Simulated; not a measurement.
Habitual settings against a tight run: Mg₅Sc (P1, 6 atoms in the cell)

Self-consistent single point.

```xyz
6
Lattice="5.9456 -1.5780 0.0000 5.9456 1.5780 0.0000 -1.9799 0.0000 7.3476" Properties=species:S:1:pos:R:3 pbc="T T T"
Mg     0.0731    -0.0285     0.0309
Mg     6.7317    -0.0046     6.9370
Mg     2.6567     0.0202     4.8956
Mg    -0.5443     0.0039     4.5115
Mg     7.2233    -0.0092     2.4330
Sc     4.0139     0.0182     2.0103
```

Method of the run: r2SCAN, PAW files made with PBE (plane waves).

Base settings: basis.ecutwfc = 500 eV; kpoints.mp_grid.grid = 5 5 2; hamiltonian.xc = r2scan; hamiltonian.pseudopotentials = {kind: paw} (the program's default PAW files); scf.occupations.method = cold; scf.occupations.width = 0.2 eV.

Tight run (finer mesh or higher cutoff; not a proven limit): basis.ecutwfc: 500 eV → 700 eV; kpoints.mp_grid.grid: 5 5 2 → 7 7 3; scf.convergence.dr2_threshold: default (1e-07 eV) → 1e-09 eV. It gave Fermi level (on the code's own zero) 6.32 eV; pressure 0.20 GPa; largest force (vector length) 0.242 eV/Å.

Quick runs, as changes from the base:
- A: the base itself
- B: basis.ecutwfc: 500 eV → 210 eV; kpoints.mp_grid.grid: 5 5 2 → 4 4 4; hamiltonian.xc: r2scan → lda; scf.occupations.method: cold → methfessel_paxton; scf.occupations.width: 0.2 eV → 0.136 eV; kpoints.mp_grid.shift: default → 0.5 0.5 0.5 [LDA (PW92)]
- C: basis.ecutwfc: 500 eV → 250 eV; kpoints.mp_grid.grid: 5 5 2 → 1 1 1; hamiltonian.xc: r2scan → lda [LDA (PW92)]

Dashes: count of B, C, another kind of functional, whose work the count does not hold.

† marks runs with another functional, U, potentials or spin treatment: their distance from the tight run is not a convergence error alone.

The count of work is k-points × plane waves × bands × iterations; it is no time. 

Pressures in the table are the program's without its Pulay estimate, at a fixed set of plane waves; the tight run's value above holds the estimate.

The starting cell comes from a database of computed structures (which also holds hypothetical and non-ambient phases and stackings), without a prior relaxation at this level. Its atoms were displaced at random from the sites of space group no. 8. Without a gap this mesh is coarse (it stands for a supercell whose shortest vector is 15 Å).

```
run  pressure less tight (GPa)  largest miss in a force vector (eV/Å)  count of work / tight
---  -------------------------  -------------------------------------  ---------------------
A                         0.05                                  0.095                   0.19
B†                      -55.96                                  0.097                      –
C†                      -21.91                                  0.269                      –
```

Left out of this page: 3 runs of the series outside the window shown, repeating another row's setting, or not comparable.

Keys are those of the program.
